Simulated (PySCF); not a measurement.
Gas-phase reaction: Na₂Cl₂ = Na₂ + 2 Cl

Energies from PySCF, thermal terms from the rigid-rotor harmonic-oscillator model, ideal gas at 1 bar. Table values come from the NASA 1993 polynomials. After a fit of one offset per element over all species, the range-separated, M06-2X, PBE0/def2-QZVP and CCSD(T)/def2-TZVPP enthalpies, where run, lie to one side of the table for Na₂ (-22 kJ/mol): a fault of the table's entry, another state or a shared error of the levels is possible; this was not checked at source. † marks an energy on the PBE0/def2-TZVP geometry and frequencies; other levels use their own. CCSD(T) freezes the core. Open shells (unrestricted): Cl (multiplicity 2); the rest are closed-shell singlets. Spin-orbit splitting is ignored; it lowers the true energy and changes the entropy of Cl. For Na the outer core is correlated in a valence basis, which is rough. CCSD(T) isn't extrapolated to the basis-set limit. The table's entry may be an old estimate for Na₂Cl₂, Na₂ (not checked at source).

PBE0/def2-TZVP gives ΔH°(298 K) = 910.5 kJ.

What does CCSD(T)/def2-SVP† give, and where does the table lie?

CCSD(T)/def2-SVP†: 881.9 kJ. Table: 950.7 kJ.
